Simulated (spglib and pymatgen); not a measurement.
Simulated powder pattern, Cu Kα, λ = 1.54184 Å (kinematic, ideal powder, no thermal factors, no anomalous dispersion; the 14 strongest lines at most, above 1 %, up to 2θ = 90°):

```
2θ (°)  I/Imax (%)
------  ----------
30.54           10
31.85           23
32.89           11
35.44           96
36.25           65
37.18          100
46.71           11
52.91           27
56.18           15
56.75           13
57.51           24
58.86           15
63.58           10
75.44           15
```

**Question.** To which candidate does the pattern belong?
(A) HfCoSn, P-62c (No. 190), a = b = 7.0559 Å, c = 7.1033 Å, α = β = 90.00°, γ = 120.00°
(B) HfSnRh, P-62c (No. 190), a = b = 7.3254 Å, c = 7.2091 Å, α = β = 90.00°, γ = 120.00°
(C) Tb6Ni2Sn, Immm (No. 71), a = 9.4686 Å, b = 9.8081 Å, c = 10.0241 Å, α = β = γ = 90.00°
(D) Hf5NiSn3, P6₃/mcm (No. 193), a = b = 8.5838 Å, c = 5.8536 Å, α = β = 90.00°, γ = 120.00°

**Answer.** D, Hf5NiSn3, P6₃/mcm (No. 193), a = b = 8.5838 Å, c = 5.8536 Å, α = β = 90.00°, γ = 120.00°

Other candidates: HfSnRh, DFT-relaxed, Materials Project mp-2960; HfCoSn, DFT-relaxed, Materials Project mp-22315; Tb6Ni2Sn, DFT-relaxed, Materials Project mp-1105993.

Coordinates from mp-1212523 of the Materials Project (computed, not measured). (spglib and pymatgen; tolerance 0.01 Å.)
